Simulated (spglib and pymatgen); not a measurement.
**Fe₄Ni₃(PO₄)₆ in P-1**

Space group P-1 (No. 2); a = 6.3802 Å, b = 8.0047 Å, c = 9.3278 Å, α = 104.49°, β = 108.50°, γ = 101.23°

```
atom  site  symmetry       x       y       z
----  ----  --------  ------  ------  ------
Fe      2i         1  0.3880  0.4521  0.1177
Fe      2i         1  0.0472  0.7241  0.5259
Ni      2i         1  0.2696  0.8018  0.2787
Ni      1a        -1  0.0000  0.0000  0.0000
P       2i         1  0.3977  0.2252  0.3724
P       2i         1  0.2335  0.1470  0.7735
P       2i         1  0.9089  0.4040  0.1663
O       2i         1  0.7892  0.0515  0.2934
O       2i         1  0.4522  0.3648  0.2919
O       2i         1  0.2751  0.0368  0.2384
O       2i         1  0.5382  0.7360  0.2237
O       2i         1  0.6328  0.2296  0.4976
O       2i         1  0.2487  0.2728  0.4669
O       2i         1  0.8842  0.2117  0.0785
O       2i         1  0.2315  0.1941  0.9472
O       2i         1  0.1262  0.5328  0.1628
O       2i         1  0.0641  0.5520  0.6542
O       2i         1  0.0216  0.1930  0.6674
O       2i         1  0.6924  0.4635  0.0848
```

Q: List all atoms of the conventional cell.

A: 37 atoms, in fractional coordinates:

```json
[
 {"atom": "Fe", "x": "0.3880", "y": "0.4521", "z": "0.1177"},
 {"atom": "Fe", "x": "0.6120", "y": "0.5479", "z": "0.8823"},
 {"atom": "Fe", "x": "0.0472", "y": "0.7241", "z": "0.5259"},
 {"atom": "Fe", "x": "0.9528", "y": "0.2759", "z": "0.4741"},
 {"atom": "Ni", "x": "0.2696", "y": "0.8018", "z": "0.2787"},
 {"atom": "Ni", "x": "0.7304", "y": "0.1982", "z": "0.7213"},
 {"atom": "Ni", "x": "0.0000", "y": "0.0000", "z": "0.0000"},
 {"atom": "P", "x": "0.3977", "y": "0.2252", "z": "0.3724"},
 {"atom": "P", "x": "0.6023", "y": "0.7748", "z": "0.6276"},
 {"atom": "P", "x": "0.2335", "y": "0.1470", "z": "0.7735"},
 {"atom": "P", "x": "0.7665", "y": "0.8530", "z": "0.2265"},
 {"atom": "P", "x": "0.0911", "y": "0.5960", "z": "0.8337"},
 {"atom": "P", "x": "0.9089", "y": "0.4040", "z": "0.1663"},
 {"atom": "O", "x": "0.2108", "y": "0.9485", "z": "0.7066"},
 {"atom": "O", "x": "0.7892", "y": "0.0515", "z": "0.2934"},
 {"atom": "O", "x": "0.4522", "y": "0.3648", "z": "0.2919"},
 {"atom": "O", "x": "0.5478", "y": "0.6352", "z": "0.7081"},
 {"atom": "O", "x": "0.2751", "y": "0.0368", "z": "0.2384"},
 {"atom": "O", "x": "0.7249", "y": "0.9632", "z": "0.7616"},
 {"atom": "O", "x": "0.4618", "y": "0.2640", "z": "0.7763"},
 {"atom": "O", "x": "0.5382", "y": "0.7360", "z": "0.2237"},
 {"atom": "O", "x": "0.3672", "y": "0.7704", "z": "0.5024"},
 {"atom": "O", "x": "0.6328", "y": "0.2296", "z": "0.4976"},
 {"atom": "O", "x": "0.2487", "y": "0.2728", "z": "0.4669"},
 {"atom": "O", "x": "0.7513", "y": "0.7272", "z": "0.5331"},
 {"atom": "O", "x": "0.1158", "y": "0.7883", "z": "0.9215"},
 {"atom": "O", "x": "0.8842", "y": "0.2117", "z": "0.0785"},
 {"atom": "O", "x": "0.2315", "y": "0.1941", "z": "0.9472"},
 {"atom": "O", "x": "0.7685", "y": "0.8059", "z": "0.0528"},
 {"atom": "O", "x": "0.1262", "y": "0.5328", "z": "0.1628"},
 {"atom": "O", "x": "0.8738", "y": "0.4672", "z": "0.8372"},
 {"atom": "O", "x": "0.0641", "y": "0.5520", "z": "0.6542"},
 {"atom": "O", "x": "0.9359", "y": "0.4480", "z": "0.3458"},
 {"atom": "O", "x": "0.0216", "y": "0.1930", "z": "0.6674"},
 {"atom": "O", "x": "0.9784", "y": "0.8070", "z": "0.3326"},
 {"atom": "O", "x": "0.3076", "y": "0.5365", "z": "0.9152"},
 {"atom": "O", "x": "0.6924", "y": "0.4635", "z": "0.0848"}
]
```

Structure: Materials Project mp-17258, relaxed with DFT. (spglib and pymatgen; tolerance 0.01 Å.)
